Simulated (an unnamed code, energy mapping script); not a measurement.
# MnI: energy mapping under PBE+U (4 eV), part 3 of 3

Aim: the exchange couplings of MnI from the energies of a few collinear orders, and the ordering temperature that they give.

PBE with U = 4 eV on Mn d, ortho-atomic projectors; plane waves, U on orthogonalised atomic orbitals unless named otherwise, collinear spin, no spin–orbit coupling.

So far. Step 9 (Parallel start in cell C (6 atoms)): The run ends ferromagnetic. For each magnetic atom its energy differs from the parallel run of the first cell by 0.37 meV, an error that one common reference would have brought in. Step 10 (Run 6 (uncompensated ++−; cell C, 6 atoms)): The run ends ferrimagnetic, 58.42 meV a magnetic atom below the parallel order of its cell.

## (11) Run 7 (parallel; cell D, 6 atoms)

The parallel order again, as the reference for this cell.

This run holds the same structure in another cell (b 7.362 → 5.206 Å, c 9.017 → 11.641 Å, α 114.1 → 102.9°, β 106.8 → 102.9°).

input.yaml

```yaml
crystal:
  lattice:
    - [0.0, 3.681062287, 3.681062287]
    - [0.0, 3.681062287, -3.681062287]
    - [-11.043186861, -3.681062287, 0.0]
  atoms:
    - { symbol: Mn, position: [0.416666667, 0.916666667, 0.833333333], spin: 4.5 }
    - { symbol: Mn, position: [0.75, 0.25, 0.5], spin: 4.5 }
    - { symbol: Mn, position: [0.083333333, 0.583333333, 0.166666667], spin: 4.5 }
    - { symbol: I, position: [0.0, 0.0, 0.0] }
    - { symbol: I, position: [0.333333333, 0.333333333, 0.666666667] }
    - { symbol: I, position: [0.666666667, 0.666666667, 0.333333333] }
magnetization:
  spin_polarized: true
kpoints:
  mp_grid: { grid: [7, 7, 7] }
hamiltonian:
  xc: pbe
  hubbard:
    sites:
      - { species: Mn, l: d, u_eff: 4.0 }
      - { site: 0, l: d, u_eff: 4.0, starting_ns: [{ spin: up, occupation_matrix: mn1_major }, { spin: down, occupation_matrix: mn1_minor }] }
      - { site: 1, l: d, u_eff: 4.0, starting_ns: [{ spin: up, occupation_matrix: mn1_major }, { spin: down, occupation_matrix: mn1_minor }] }
      - { site: 2, l: d, u_eff: 4.0, starting_ns: [{ spin: up, occupation_matrix: mn1_major }, { spin: down, occupation_matrix: mn1_minor }] }
    projectors: ortho-atomic
    occupation_matrices:
      mn1_major:
        matrix:
          - [0.999, 0.0, 0.0, 0.0, 0.0]
          - [0.0, 0.999, 0.0, 0.0, 0.0]
          - [0.0, 0.0, 0.999, 0.0, 0.0]
          - [0.0, 0.0, 0.0, 0.999, 0.0]
          - [0.0, 0.0, 0.0, 0.0, 0.999]
      mn1_minor:
        matrix:
          - [0.005, 0.0, 0.0, 0.0, 0.0]
          - [0.0, 0.021, 0.0, 0.0, 0.0]
          - [0.0, 0.0, 0.021, 0.0, 0.0]
          - [0.0, 0.0, 0.0, 0.005, 0.0]
          - [0.0, 0.0, 0.0, 0.0, 0.021]
scf:
  occupations: { method: fermi_dirac, width: 0.05 }
output:
  eigenvalues: true
```

On the command line:

```
dft run input.yaml --threads 4 --pin off --max-ram 8192MiB --backend cpu --events-out ev --progress --plain --runs-dir out
```

Numbers of over 12 decimals in the logs are rounded to 6 here.

The program printed:

```text
[...]
Crystal: 6 atoms, lattice volume = 299.275 Å³
Basis set: ecut = 420 eV, 5829 PW (Γ)
Bands: 66, of which v1, the nominal top of the filled ones, is band 48 counted from 1 (47 counted from 0)
Symmetry: 24 space group operations
[...]
k-points: 40 of 343 (time reversal used)
[...]
Starting moments: Σ|m| = 13.5 μB on 3 of 6 sites
[...]
k-point 0 ↑: bands = [... 44 lower, -2.8736, -0.4827, -0.4827, 0.5835, 0.5835, 0.5835, 0.5835, 1.1618, ... 14 higher]
  k-point 1 ↑: bands = [... 44 lower, -2.8600, -0.6351, -0.2905, 0.5022, 0.5022, 0.6827, 0.6827, 1.0267, ... 14 higher]
  k-point 2 ↑: bands = [... 44 lower, -2.8399, -0.7418, -0.0643, 0.4447, 0.4447, 0.7577, 0.7922, 0.7922, ... 14 higher]
  k-point 39 ↓: bands = [... 44 lower, 5.4413, 5.6259, 5.6259, 5.6855, 5.6859, 5.6960, 5.6960, 5.7322, ... 14 higher]
Occupation matrices written to <dir>
[key lines of the parts left out:]
SCF converged after 11 iterations
Magnetization: 17.6009 μB (56.8005 up, 39.1995 down)
Free energy (F): -34229.562279 eV
Fermi energy:    4.518139 eV
```

Elapsed: 65 s, on 4 threads of Arm Neoverse V1, shared host; peak memory 1.6 GiB.

The run ends ferromagnetic. For each magnetic atom its energy differs from the parallel run of the first cell by 0.34 meV, an error that one common reference would have brought in.

## (12) Run 8 (uncompensated ++−; cell D, 6 atoms)

This order reverses 5.33 of the 12 neighbours at 5.21 Å and 1.33 of the 6 neighbours at 7.36 Å, counted for an average magnetic atom.

Edit input.yaml of step 11 so:

```diff
@@ -8,3 +8,3 @@
     - { symbol: Mn, position: [0.75, 0.25, 0.5], spin: 4.5 }
-    - { symbol: Mn, position: [0.083333333, 0.583333333, 0.166666667], spin: 4.5 }
+    - { symbol: Mn, position: [0.083333333, 0.583333333, 0.166666667], spin: -4.5 }
     - { symbol: I, position: [0.0, 0.0, 0.0] }
@@ -23,3 +23,3 @@
       - { site: 1, l: d, u_eff: 4.0, starting_ns: [{ spin: up, occupation_matrix: mn1_major }, { spin: down, occupation_matrix: mn1_minor }] }
-      - { site: 2, l: d, u_eff: 4.0, starting_ns: [{ spin: up, occupation_matrix: mn1_major }, { spin: down, occupation_matrix: mn1_minor }] }
+      - { site: 2, l: d, u_eff: 4.0, starting_ns: [{ spin: up, occupation_matrix: mn1_minor }, { spin: down, occupation_matrix: mn1_major }] }
     projectors: ortho-atomic
```

The program printed:

```text
[...]
Crystal: 6 atoms, lattice volume = 299.275 Å³
Basis set: ecut = 420 eV, 5829 PW (Γ)
Bands: 66, of which v1, the nominal top of the filled ones, is band 48 counted from 1 (47 counted from 0)
Symmetry: 8 space group operations
[...]
k-points: 40 of 343 (time reversal used)
[...]
Starting moments: Σ|m| = 13.5 μB on 3 of 6 sites
[...]
k-point 0 ↑: bands = [... 44 lower, 0.6465, 0.6465, 1.0487, 1.0668, 1.0668, 2.4033, 4.0648, 4.9502, ... 14 higher]
  k-point 1 ↑: bands = [... 44 lower, 0.6764, 0.6764, 0.9704, 1.0556, 1.0556, 2.4975, 3.9952, 4.9577, ... 14 higher]
  k-point 2 ↑: bands = [... 44 lower, 0.7351, 0.7351, 0.7920, 1.0262, 1.0262, 2.7185, 3.8167, 4.9731, ... 14 higher]
  k-point 39 ↓: bands = [... 44 lower, 4.3792, 5.3220, 5.4056, 5.4198, 5.4987, 5.5359, 5.6466, 5.6527, ... 14 higher]
Occupation matrices written to <dir>
[key lines of the parts left out:]
SCF converged after 13 iterations
Magnetization: 5.9270 μB (50.9635 up, 45.0365 down)
Free energy (F): -34229.690187 eV
Fermi energy:    4.546180 eV
```

The job ended after 76 s (4 threads; peak memory 1.6 GiB; 5 min of CPU time).

The run ends ferrimagnetic, 44.85 meV a magnetic atom below the parallel order of its cell (energies taken at zero occupation width, not the printed F).

## (13) The fit

Each energy difference is a sum of couplings weighted by the pairs that the order reverses. A few near shells are fitted to the differences by least squares. Energies are those extrapolated to zero occupation width, not the free energies F.

The orders that converged (zero: parallel moments in the same cell):

```csv
order,atoms,energy (meV a magnetic atom),moments (μB),moments kept as typed,"opposed neighbours at 5.21, 7.36 Å"
parallel in cell A,4,0.00,5.19,yes,"0, 0"
compensated +− in cell A,4,-63.24,5.16,yes,"8, 0"
parallel in cell B,4,0.00,5.19,yes,"0, 0"
compensated +− in cell B,4,-49.69,5.17,yes,"6, 6"
parallel in cell C,6,0.00,5.19,yes,"0, 0"
uncompensated ++− in cell C,6,-58.42,5.13 to 5.19,yes,"6.67, 2.67"
parallel in cell D,6,0.00,5.19,yes,"0, 0"
uncompensated ++− in cell D,6,-44.85,5.15 to 5.18,yes,"5.33, 1.33"
```

Couplings from the energies, with E = −Σ J e·e over ordered pairs:

| pair | distance (Å) | neighbours | J (meV) |
| --- | --- | --- | --- |
| Mn–Mn | 5.21 | 12 | -4.08 |
| Mn–Mn | 7.36 | 6 | -0.195 |

Adding the shell at 9.02 Å gives -4.3, -0.17 and 0.10 meV and a mean-field temperature of 136 K.

Limits of this fit: some orders are gapless and others have a gap.

In mean field these couplings order at 123 K, and give a Curie–Weiss temperature of -387 K.

## (14) Monte Carlo

Mean field ignores fluctuations and overstates the ordering temperature, so the model is also sampled. The heat capacity peaks where order sets in.

Classical unit spins with these couplings on 8×8×6 copies of a cell that holds the lowest order (768 spins), heat-bath sweeps, cooled from random directions, 1177 sweeps to settle and 3532 measured at each temperature, averaged over 4 runs.

| T (K) | order along the lowest pattern | net moment | heat capacity (k_B a spin) |
| --- | --- | --- | --- |
| 14.8 | 0.03 | 0.01 | 1.02 |
| 25.3 | 0.04 | 0.01 | 1.09 |
| 41.0 | 0.05 | 0.01 | 1.67 |
| 51.5 | 0.07 | 0.01 | 1.00 |
| 62.0 | 0.06 | 0.01 | 0.76 |
| 77.7 | 0.06 | 0.01 | 0.62 |
| 88.2 | 0.06 | 0.01 | 0.54 |
| 98.7 | 0.05 | 0.01 | 0.46 |
| 109 | 0.05 | 0.01 | 0.40 |
| 125 | 0.05 | 0.02 | 0.36 |
| 135 | 0.05 | 0.02 | 0.32 |

The smoothed heat capacity peaks at 40.8 K. The order column follows one pattern alone; equivalent domains or another pattern share the rest.

## (15) What came out

- lowest order tried: compensated +− in cell A
- largest fitted value, Mn–Mn at 5.21 Å: -4.08 meV
- ordering temperature, mean field: 123 K
- heat-capacity peak, Monte Carlo: 40.8 K

Of the orders tried, MnI prefers the order “compensated +− in cell A” under PBE+U (4 eV), with 8 of 12 neighbours at 5.21 Å and 0 of 6 neighbours at 7.36 Å opposed, and the heat capacity of the fitted model peaks near 41 K (Monte Carlo, classical spins). The model's best pattern is not among the orders that were run. The largest fitted coupling is the Mn–Mn pair at 5.21 Å, antiferromagnetic at -4.1 meV, across a ligand at about 109°. The orders also reverse pairs at 9.02 and 10.41 Å, which are not fitted, so the fitted values hold their part too. With 4 differences for 2 couplings the fit misses by 3.0 meV at most, a small part of the spread. In the fitted orders moments change by up to 1.1 % against the parallel run of the same cell, so their size stays put. The fit is in doubt: some orders are gapless and others have a gap. The couplings are then rough, the small ones most of all. Monte Carlo puts the peak at 0.33 of the mean-field temperature, low enough to point to frustration or weakly coupled layers or chains. In tests on simple cubic and body-centred models such peaks lay 5 to 6 % under the bulk value. On cooling, the order along the one computed pattern stays at or under 0.07: the model settles in an equivalent domain, a degenerate mixture or another order. The Curie–Weiss temperature is 9.5 times the peak temperature in size, a mark of frustration.

[Logs and program files are shortened in this print: banners, set-up blocks, solver, clock and traceback lines can be left out without a mark of their own.]

[Logs are printed without paths, hosts, clocks, repeated set-up lines and the standing remarks that a program may print on its own settings, such as how far it seeks lower states.]

[Hosts, paths, dates, database ids (printed as entryN), source tags and the programs' standing remarks are cut or masked in the printed files.]

[Where a cell is said to come from a database of computed structures, the database is the Materials Project.]
